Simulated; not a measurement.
Mg(Et)(GeH3) (C2H8GeMg), SMILES C[CH2][Mg][GeH3].

The structure is a stationary point at B3LYP-D3(BJ)/def2-SVP. The structure was generated by enumeration; whether it is a known compound was not checked. One conformer was computed; it need not be the lowest.

Two levels are set side by side: PBE/def2-SVPD and CAM-B3LYP/def2-SVPD. Energy differences of separate SCF runs at the same geometry; the states with an electron removed or added have multiplicity 2 and 2. Differences are taken from unrounded values.

```csv
quantity,CAM-B3LYP
vertical ionisation energy (eV),8.26
vertical singlet–triplet gap (eV),4.09
```

Question: What does PBE give, and how far is it from CAM-B3LYP? (Estimate from the structure and the level; the computed values follow.)

Answer: 
```csv
quantity,PBE,PBE minus CAM-B3LYP
vertical ionisation energy (eV),7.87,-0.39
vertical singlet–triplet gap (eV),3.58,-0.51
```
